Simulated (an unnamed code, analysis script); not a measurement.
# Calculated records

Some values are withheld and marked by numbers in brackets.

```json
{"subject": "Energy of spin spirals in CrB2", "lattice_ang": [[2.97, 0.0, 0.0], [-1.485, 2.5721, 0.0], [0.0, 0.0, 3.07]], "atoms": [["Cr", 0.0, 0.0, 0.0], ["B", 0.3333, 0.6667, 0.5], ["B", 0.6667, 0.3333, 0.5]], "method": "PBE, PAW set soft_2; spin spirals by the generalised Bloch theorem, no spin–orbit coupling (and 2 further levels or steps)", "program": "unnamed code and analysis script 1", "settings_of_one_run": "cutoff 420 eV, 12×12×12 k-mesh, Fermi-Dirac occupations, smearing width 0.05 eV, cone angle 90 °, wavevectors 7, starting moments 1.13 0 0 μB", "notes": "No spin model is given, since a fit of a few shells misses single points by over 4 % of their range.", "results": {"lowest_point_of_the_path": "[1]", "highest_point": "27.4 meV a magnetic atom"}}
```

Q: Give the missing entries.

[1] lowest point of the path (CrB2): q = (0.333, 0.333, 0), -48.2 meV a magnetic atom from q = 0. The state at q = (0.333, 0.333, 0) lies 48.2 meV a magnetic atom below the ferromagnetic start, so that start is not the lowest state.

Measured cost of this study's runs, whether or not they are used above (unnamed code, CrB2, 3 atoms, cutoff 420 eV), on shared hosts:

| run | level | k-mesh | hardware | runs | wall time |
| --- | --- | --- | --- | --- | --- |
| SCF | PBE, spin-polarised | 10×10×10 | 1 thread of Arm Neoverse V2 | 1 | 5.7 s |
| SCF, from a saved state | PBE, spin-polarised | 15×15×13 | 2 threads of Arm Neoverse V2 | 1 | 11 s |
| SCF, from a saved state | PBE, spin spiral | 12×12×12 | 1 thread of Arm Neoverse V2 | 7 | 23 to 74 s each |

Each time is that of one step. Some steps read the files of earlier runs, which need not all be listed here.

[Logs and program files are shortened in this print: banners, set-up blocks, solver, clock and traceback lines can be left out without a mark of their own.]

[Logs are printed without paths, hosts, clocks, repeated set-up lines and the standing remarks that a program may print on its own settings, such as how far it seeks lower states.]

[Hosts, paths, dates, database ids (printed as entryN), source tags and the programs' standing remarks are cut or masked in the printed files.]
